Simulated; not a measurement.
DFT, PBE, plane waves, the program's default PAW files: Cu(100) slab of 6 layers, 1x1, N adatom, atoms displaced (Cu6N), unrelaxed, 7 atoms. Basis and mesh were picked for this test and aren't claimed converged.

- cell: 2.56, 2.56, 20.64 Å; 90, 90, 90°
- distance to the nearest atom: 1.99 to 2.56 Å
- task: single point
- k mesh: 10×10×1
- hamiltonian.xc: pbe
- kind of files: paw
- scf.occupations.method: fermi_dirac
- scf.occupations.width: 0.2 eV
- output.forces: true
- binding of workers (--pin): off
- k-point pools (--kpoint-pools): 1
- memory maximum (--max-ram): 8GiB
- accuracy: medium (default)
- basis.precision: auto (default)
- basis.xc_grid: 2 (default)
- scf.eigensolver.kind: auto (default)
- scf.convergence.dr2_threshold: 1e-07 (default)
- scf.lower_state_search: light (default)
- k-points after symmetry: 52
- bands at the start: 70
- electrons: 119
- plane waves at Γ: 2665
- cutoff (eV): 420
- FFT grid: 18×18×144
- symmetry operations: 1

One run each.

All on 4 threads. Base settings, kept where nothing else is said: scf.mixing.algorithm = auto (default), scf.mixing.preconditioner = auto (default), scf.algorithm = auto (default) (scf.mixing.beta, scf.mixing.ndim, scf.mixing.q_tf not set). The settings tried:…
- scf.mixing.preconditioner = none
- the base settings
- scf.algorithm = direct_min
- scf.mixing.preconditioner = ldos
- scf.mixing.preconditioner = local_kerker
- scf.mixing.algorithm = anderson, scf.mixing.ndim = 4
- scf.mixing.preconditioner = kerker
- scf.mixing.algorithm = broyden
- scf.mixing.ndim = 16
- scf.mixing.algorithm = broyden, scf.mixing.preconditioner = kerker
- scf.mixing.algorithm = broyden, scf.mixing.beta = 0.3
- scf.mixing.algorithm = broyden, scf.mixing.preconditioner = kerker, scf.mixing.q_tf = 0.5 1/Å
- scf.mixing.algorithm = broyden, scf.mixing.beta = 1
- scf.mixing.algorithm = anderson, scf.mixing.ndim = 16
- scf.mixing.algorithm = anderson, scf.mixing.ndim = 1
- scf.mixing.ndim = 4
- scf.mixing.algorithm = msr1
- scf.mixing.algorithm = broyden, scf.mixing.beta = 0.1
- scf.mixing.algorithm = broyden, scf.mixing.preconditioner = kerker, scf.mixing.q_tf = 1.5 1/Å
- scf.mixing.algorithm = anderson
- scf.mixing.preconditioner = kerker_dos
- scf.mixing.algorithm = broyden, scf.mixing.beta = 0.7
- scf.mixing.algorithm = broyden, scf.mixing.preconditioner = none

Name the extremes by SCF iterations (all cycles of the run, searches included): fewest, most, and any that don't converge.

Fewest SCF iterations (all cycles of the run, searches included): scf.algorithm = direct_min (7). Most among those that reach the base run's result: scf.mixing.preconditioner = kerker (47); scf.mixing.algorithm = broyden, scf.mixing.preconditioner = kerker (46). No count from: scf.mixing.algorithm = anderson, scf.mixing.ndim = 1 (unfinished when stopped at the time that we allowed, after 27 SCF iterations (all cycles of the run, searches included)). All the others converged.

```csv
setting,"SCF iterations (all cycles of the run, searches included)",applications of H to a band,end
scf.algorithm = direct_min,7,359802,converged
scf.mixing.ndim = 16,12,78427,converged
the base settings,13,80793,converged
scf.mixing.algorithm = msr1,13,80793,converged
scf.mixing.preconditioner = ldos,13,80793,converged
"scf.mixing.algorithm = broyden, scf.mixing.beta = 0.3",13,80329,converged
scf.mixing.ndim = 4,13,80270,converged
"scf.mixing.algorithm = broyden, scf.mixing.beta = 0.7",14,95282,converged
"scf.mixing.algorithm = anderson, scf.mixing.ndim = 16",15,104514,converged
scf.mixing.algorithm = broyden,16,113483,converged
scf.mixing.algorithm = anderson,16,113694,converged
"scf.mixing.algorithm = broyden, scf.mixing.beta = 1",16,113483,converged
"scf.mixing.algorithm = broyden, scf.mixing.preconditioner = kerker, scf.mixing.q_tf = 0.5 1/Å",18,115425,converged
scf.mixing.preconditioner = none,20,186779,converged
scf.mixing.preconditioner = local_kerker,20,114915,converged
"scf.mixing.algorithm = anderson, scf.mixing.ndim = 4",20,156120,converged
"scf.mixing.algorithm = broyden, scf.mixing.beta = 0.1",21,127460,converged
"scf.mixing.algorithm = broyden, scf.mixing.preconditioner = none",22,210981,converged
"scf.mixing.algorithm = broyden, scf.mixing.preconditioner = kerker, scf.mixing.q_tf = 1.5 1/Å",32,171614,converged
scf.mixing.preconditioner = kerker_dos,38,190763,converged
"scf.mixing.algorithm = broyden, scf.mixing.preconditioner = kerker",46,223360,converged
scf.mixing.preconditioner = kerker,47,239999,converged
```

An iteration's cost differs between solvers, so these counts don't give the time.

Keys are those of the program.
